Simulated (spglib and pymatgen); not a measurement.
```
CELL_PARAMETERS angstrom
      6.64295     0.00000     0.00000
      0.00000     7.70284     0.00000
     -0.56757     0.00000     9.58699
ATOMIC_POSITIONS crystal
  Na 0.69728 0.53481 0.50728
  Na 0.30272 0.03481 0.49272
  Sb 0.81232 0.25236 0.98381
  Sb 0.18768 0.75236 0.01619
  P  0.68986 0.83547 0.81868
  P  0.31014 0.33547 0.18132
  P  0.80575 0.05097 0.68583
  P  0.19425 0.55097 0.31417
  S  0.65770 0.94990 0.01350
  S  0.34230 0.44990 0.98650
  S  0.05488 0.12844 0.81152
  S  0.94512 0.62844 0.18848
  S  0.86533 0.95188 0.50370
  S  0.13467 0.45188 0.49630
  S  0.59234 0.23710 0.70001
  S  0.40766 0.73710 0.29999
  S  0.90881 0.64394 0.82697
  S  0.09119 0.14394 0.17303
  S  0.43212 0.74183 0.73087
  S  0.56788 0.24183 0.26913
```

Problem. Give it as an XYZ file.

Solution. 
```xyz
20
Lattice="6.6429 0.0000 0.0000 0.0000 7.7028 0.0000 -0.5676 0.0000 9.5870" Properties=species:S:1:pos:R:3 pbc="T T T"
Na     4.3441     4.1196     4.8633
Na     1.7313     0.2681     4.7237
Sb     4.8378     1.9439     9.4318
Sb     1.2376     5.7953     0.1552
P      4.1180     6.4355     7.8487
P      1.9573     2.5841     1.7383
P      4.9633     0.3926     6.5750
P      1.1121     4.2440     3.0119
S      4.3614     7.3169     0.1294
S      1.7140     3.4655     9.4576
S     -0.0960     0.9894     7.7800
S      6.1714     4.8408     1.8070
S      5.4625     7.3322     4.8290
S      0.6129     3.4808     4.7580
S      3.5376     1.8263     6.7110
S      2.5378     5.6778     2.8760
S      5.5678     4.9602     7.9282
S      0.5076     1.1087     1.6588
S      2.4557     5.7142     7.0068
S      3.6196     1.8628     2.5801
```

The structure is the DFT-relaxed one (GGA, GGA+U or r2SCAN) of Materials Project entry mp-561303. (spglib and pymatgen; tolerance 0.01 Å.)
